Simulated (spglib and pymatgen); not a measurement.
```
Sr3CaSi8
1.0
    4.59209     2.65124     3.78344
   -4.59209     2.65124     3.78344
    0.00000    -5.30249     3.78344
Sr Ca Si
3 1 8
Direct
  0.74887   0.00000   0.25113
  0.25113   0.74887   0.00000
  0.00000   0.25113   0.74887
  0.50000   0.50000   0.50000
  0.20487   0.20487   0.20487
  0.79513   0.79513   0.79513
  0.05135   0.69998   0.54681
  0.54681   0.05135   0.69998
  0.69998   0.54681   0.05135
  0.45319   0.30002   0.94865
  0.30002   0.94865   0.45319
  0.94865   0.45319   0.30002
```

Question: Compute the reciprocal basis b1, b2, b3 (a_i·b_j = 2π δ_ij).

Answer: rows in 1/Å:
```
 0.6841   0.3950   0.5536
-0.6841   0.3950   0.5536
 0.0000  -0.7900   0.5536
```

Zone volume 0.8975 Å⁻³.

Question: Reduce the Γ-centred 4×4×4 Monkhorst–Pack mesh by symmetry and time reversal: how many points are left?

Answer: 13 of 64.

Question: Which high-symmetry points and path would a band plot use?

Answer: One answer among several that fit: the path of Hinuma et al. (seekpath, lattice type hR1): Γ–T, T–H_2, H_0–L, L–Γ, Γ–S_0, S_2–F, F–Γ.

```json
[
 {"point": "Γ", "k1": "0.0000", "k2": "0.0000", "k3": "0.0000"},
 {"point": "T", "k1": "0.5000", "k2": "0.5000", "k3": "0.5000"},
 {"point": "H_2", "k1": "0.5060", "k2": "0.4940", "k3": "0.5000"},
 {"point": "H_0", "k1": "0.5000", "k2": "-0.4940", "k3": "0.4940"},
 {"point": "L", "k1": "0.5000", "k2": "0.0000", "k3": "0.0000"},
 {"point": "S_0", "k1": "0.4970", "k2": "-0.4970", "k3": "0.0000"},
 {"point": "S_2", "k1": "0.5030", "k2": "0.0000", "k3": "0.4970"},
 {"point": "F", "k1": "0.5000", "k2": "0.0000", "k3": "0.5000"}
]
```

Structure: Materials Project mp-1218331, relaxed with DFT. Analysis: spglib and pymatgen, 0.01 Å.
